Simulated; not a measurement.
Input and output of a self-consistent single point for Y2Be2SiO7 (P-42_1m, 24 atoms in the cell) (unnamed code).

Method: LDA (PW92), default PAW files made with PBE (plane waves; the unnamed code).

```
CELL_PARAMETERS angstrom
      7.34938     0.00000     0.00000
      0.00000     7.34938     0.00000
      0.00000     0.00000     4.80136
ATOMIC_POSITIONS crystal
  Y  0.15901 0.34099 0.50751
  Y  0.34099 0.84099 0.49249
  Y  0.84099 0.65901 0.50751
  Y  0.65901 0.15901 0.49249
  Be 0.13667 0.63667 0.04016
  Be 0.63667 0.86333 0.95984
  Be 0.86333 0.36333 0.04016
  Be 0.36333 0.13667 0.95984
  Si 0.50000 0.50000 0.00000
  Si 0.00000 0.00000 0.00000
  O  0.91831 0.16291 0.19880
  O  0.16291 0.08169 0.80120
  O  0.08169 0.83709 0.19880
  O  0.83709 0.91831 0.80120
  O  0.41831 0.33709 0.80120
  O  0.66291 0.41831 0.19880
  O  0.58169 0.66291 0.80120
  O  0.33709 0.58169 0.19880
  O  0.64131 0.85869 0.29110
  O  0.85869 0.35869 0.70890
  O  0.35869 0.14131 0.29110
  O  0.14131 0.64131 0.70890
  O  0.50000 0.00000 0.81856
  O  0.00000 0.50000 0.18144
```

Reference input (self-consistent single point, DFT, PBEsol, plane waves, default PAW files made with PBE): basis.ecutwfc = 420 eV; kpoints.mp_grid.grid = 3 3 4; hamiltonian.xc = pbesol; hamiltonian.pseudopotentials = {kind: paw} (the program's default PAW files); scf.occupations.method = fixed. This run's input differs from it in these lines:

Input for the unnamed code:
```diff
@@ -35,3 +35,3 @@
 hamiltonian:
-  xc: pbesol
+  xc: lda
   pseudopotentials: { kind: paw }
```

Output, abridged:

```
SCF iter   1: F=—  HF=-24369.883826 eV  |F-HF|=—  |Δ(HF+E_count)|=         —  Δρ=1.58e-2  dr2=5.84e-1  ethr=1.77e-3  ⟨swp⟩=5.0  Hψ=3091  notcnv=0  defer=188
all-band conjugate gradients solve this SCF's bands
preconditioner: auto → Resta (q_TF=auto, 2.473 Å⁻¹)
SCF iter   2: F=—  HF=-24369.728528 eV  |F-HF|=—  |Δ(HF+E_count)|=   1.55e-1  Δρ=4.54e-3  dr2=1.88e-2  ethr=4.06e-4  ⟨swp⟩=2.0  Hψ=1399  notcnv=0  defer=194
   [... lines left out ...]
SCF iter   5: F=—  HF=-24369.722049 eV  |F-HF|=—  |Δ(HF+E_count)|=   7.62e-4  Δρ=2.04e-4  dr2=1.07e-4  ethr=2.08e-6  ⟨swp⟩=2.0  Hψ=1071  notcnv=0  defer=172
SCF iter   6: F=—  HF=-24369.722038 eV  |F-HF|=—  |Δ(HF+E_count)|=   1.07e-5  Δρ=3.50e-5  dr2=2.95e-6  ethr=7.44e-8  ⟨swp⟩=2.0  Hψ=1177  notcnv=0  defer=170
SCF iter   7: F=—  HF=-24369.721554 eV  |F-HF|=—  |Δ(HF+E_count)|=   4.84e-4  Δρ=1.91e-5  dr2=7.14e-7  ethr=2.05e-9  ⟨swp⟩=2.0  Hψ=1144  notcnv=0  defer=170
SCF iter   8: F=-24369.721553 eV  HF=-24369.721553 eV  |F-HF|=5.50e-9  |Δ(HF+E_count)|=   1.50e-7  Δρ=3.99e-6  dr2=3.19e-8  ethr=6.94e-11  ⟨swp⟩=10.6  Hψ=4934  notcnv=0
SCF 1 converged in 8 iterations: F = -24369.721553 eV  dr2 = 3.19e-8
Free energy (F): -24369.721553 eV
Internal energy: -24369.721553 eV  (E = F + TS)
E sigma→0 (E₀):  -24369.721553 eV
Fermi energy:    6.945127 eV
--- Forces (eV/Å), atoms counted from 1 ---
  atom   1  Y     -0.03527572     0.03527572    -0.00118645
  atom   2  Y      0.03527572     0.03527572     0.00118645
  atom   3  Y      0.03527572    -0.03527572    -0.00118645
  atom   4  Y     -0.03527572    -0.03527572     0.00118645
  atom   5  Be    -0.02166027    -0.02166027     0.05215507
  atom   6  Be    -0.02166027     0.02166027    -0.05215507
  atom   7  Be     0.02166027     0.02166027     0.05215507
  atom   8  Be     0.02166027    -0.02166027    -0.05215507
  atom   9  Si    -0.00000000     0.00000000     0.00000000
   [... lines left out ...]
  atom  24  O      0.00000000     0.00000000     0.26293627
--- Stress (GPa, compression-positive) ---
      -10.898294       0.000000       0.000000
        0.000000     -10.898294      -0.000000
        0.000000      -0.000000     -10.519754
  P = ⅓ Tr σ = -10.7721 GPa (-107.721 kbar)
  The stress holds the Pulay correction. Without it, at fixed plane waves, as pw.x and ABINIT print it: P = -11.6350 GPa
```

The run converged in 8 iterations. Against the reference run the pressure goes from -5.70 to -10.77 GPa, the largest force goes from 0.291 to 0.263 eV/Å and the gap on the mesh goes from 5.059 to 4.998 eV.

The starting cell comes from a database of computed structures (which also holds hypothetical and non-ambient phases and stackings), without a prior relaxation at this level. With a pressure of about -11 GPa the cell is away from its equilibrium volume at this level. The unnamed code's pressure includes its estimate of the finite-basis (Pulay) stress. Without the estimate this run gives -11.63 GPa.
